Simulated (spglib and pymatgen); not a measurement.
Space group R-3m, hexagonal axes (No. 166); a = 6.0671 Å, b = 6.0671 Å, c = 49.5643 Å, α = 90.00°, β = 90.00°, γ = 120.00°

```tsv
atom	site	symmetry	x	y	z
Ba	6c	3m	0.0000	0.0000	0.1293
Ba	6c	3m	0.0000	0.0000	0.0531
Ba	3b	-3m	0.0000	0.0000	0.5000
Ba	6c	3m	0.0000	0.0000	0.3599
Al	6c	3m	0.0000	0.0000	0.2832
Al	6c	3m	0.0000	0.0000	0.2015
Al	18h	.m	0.0162	0.5081	0.0913
```

Question: List the strongest reflections for Cu Kα radiation (λ = 1.54184 Å).

Answer: Simulated powder pattern, Cu Kα, λ = 1.54184 Å (kinematic, ideal powder, no thermal factors, no anomalous dispersion; the 30 strongest lines at most, above 1 %, up to 2θ = 90°):

| 2θ (°) | I/Imax (%) | hkl |
|---|---|---|
| 17.25 | 9.9 | (0 1 -1 2) |
| 18.34 | 17 | (1 0 -1 4) |
| 21.05 | 22 | (1 0 -1 7) |
| 21.51 | 9.5 | (0 0 0 12) |
| 22.18 | 18 | (0 1 -1 8) |
| 24.69 | 22 | (1 0 -1 10) |
| 26.05 | 16 | (0 1 -1 11) |
| 28.93 | 33 | (1 0 -1 13) |
| 29.44 | 100 | (1 1 -2 0) |
| 30.45 | 31 | (0 1 -1 14) |
| 31.41 | 11 | (1 1 -2 6) |
| 33.58 | 22 | (1 0 -1 16) |
| 33.73 | 12 | (1 1 -2 9) |
| 34.91 | 8.8 | (0 2 -2 4) |
| 35.20 | 9.6 | (0 1 -1 17) |
| 35.35 | 9.5 | (2 0 -2 5) |
| 36.48 | 12 | (0 2 -2 7) |
| 36.76 | 33 | (1 1 -2 12) |
| 42.87 | 10 | (2 0 -2 14) |
| 43.72 | 10 | (1 0 -1 22) |
| 51.91 | 11 | (2 1 -3 13) |
| 52.23 | 20 | (3 0 -3 0) |
| 52.86 | 11 | (1 2 -3 14) |
| 53.59 | 11 | (0 2 -2 22) |
| 54.92 | 11 | (2 1 -3 16) |
| 57.12 | 9.0 | (3 0 -3 12)+(0 3 -3 12) |
| 58.79 | 15 | (1 1 -2 27) |
| 61.10 | 18 | (2 2 -4 0) |
| 82.50 | 9.5 | (2 2 -4 27) |
| 84.50 | 10 | (4 1 -5 0) |

The structure is the DFT-relaxed one (GGA, GGA+U or r2SCAN) of Materials Project entry mp-570400. Analysis: spglib and pymatgen, 0.01 Å.
